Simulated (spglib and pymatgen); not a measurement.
Space group I-42m (No. 121); a = 6.893 Å, b = 6.893 Å, c = 9.810 Å, α = 90.00°, β = 90.00°, γ = 90.00°

```csv
atom,site,symmetry,x,y,z
Sm,2a,-42m,0.0000,0.0000,0.0000
Sn,4c,222.,0.0000,0.5000,0.0000
Sn,8i,..m,0.3242,0.3242,0.2054
Ru,8i,..m,0.1726,0.1726,0.4218
```

Task: How many optical modes are there at Γ, of which symmetry, and which show in IR and Raman spectra?

Result: Point group -42m, 11 atoms in the primitive cell, 33 modes. Γ = 4A1 + 3A2 + 2B1 + 6B2 + 9E. Acoustic: B2 + E. IR active: 5B2 + 8E. Raman active: 4A1 + 2B1 + 5B2 + 8E. Silent: 3A2. (Labels as in phonopy's character tables, standard setting.)

Coordinates from mp-20208 of the Materials Project (computed, not measured). Analysis: spglib and pymatgen, 0.01 Å.
